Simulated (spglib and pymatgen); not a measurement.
Space group Pm-3m (No. 221); a = b = c = 3.9850 Å, α = β = γ = 90.00°

```tsv
atom	site	symmetry	x	y	z
Mn	1a	m-3m	0.0000	0.0000	0.0000
Mn	3c	4/mm.m	0.0000	0.5000	0.5000
N	1b	m-3m	0.5000	0.5000	0.5000
```

**Question.** Which lines does a powder of this crystal give with Co Kα radiation (λ = 1.79026 Å)?

**Answer.** Simulated powder pattern, Co Kα, λ = 1.79026 Å (kinematic, ideal powder, no thermal factors, no anomalous dispersion; the 30 strongest lines at most, above 1 %, up to 2θ = 90°):

```tsv
2θ (°)	I/Imax (%)	hkl
25.96	1.8	(100)
37.04	1.2	(110)
45.79	100	(111)
53.39	59	(200)
78.89	34	(220)
```

Structure: Materials Project mp-505622, relaxed with DFT. By spglib and pymatgen, symprec 0.01 Å.
